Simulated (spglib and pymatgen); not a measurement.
# Cs2Na3TlO4 in P2₁/c

Space group P2₁/c (No. 14); a = 6.5060 Å, b = 10.3374 Å, c = 12.7959 Å, α = γ = 90.00°, β = 110.66°

```
atom  site  symmetry       x       y       z
----  ----  --------  ------  ------  ------
Cs      4e         1  0.7150  0.2289  0.1084
Cs      4e         1  0.2785  0.9983  0.1346
Na      4e         1  0.3880  0.2441  0.3012
Na      4e         1  0.0871  0.4740  0.2060
Na      4e         1  0.3602  0.5084  0.0684
Tl      4e         1  0.0993  0.2193  0.4366
O       4e         1  0.2227  0.3094  0.1190
O       4e         1  0.2227  0.4022  0.3918
O       4e         1  0.2491  0.6776  0.1561
O       4e         1  0.2669  0.0588  0.3768
```

Problem. Do the factor-group analysis of the Γ-point phonons.

Solution. Point group 2/m, 40 atoms in the primitive cell, 120 modes. Γ = 30Ag + 30Bg + 30Au + 30Bu. Acoustic: Au + 2Bu. IR active: 29Au + 28Bu. Raman active: 30Ag + 30Bg. Silent: none. (Labels as in phonopy's character tables, standard setting.)

Problem. Which tensor components does the point group allow?

Solution. 
* **Point group**: 2/m
* **Centre of inversion**: yes
* **Chiral (Sohncke) group**: no
* **Spontaneous polarisation**: forbidden
* **Dielectric tensor**: 4 independent; non-zero ε11, ε22, ε33, ε13
* **Piezoelectric tensor**: all zero
* **Elastic tensor**: 13 independent; non-zero C11, C12, C13, C15, C22, C23, C25, C33, C35, C44, C46, C55, C66

(Cartesian frame: b along y, a along x; Voigt indices.)

The structure is the DFT-relaxed one (GGA, GGA+U or r2SCAN) of Materials Project entry mp-562541. Worked out with spglib and pymatgen to 0.01 Å.
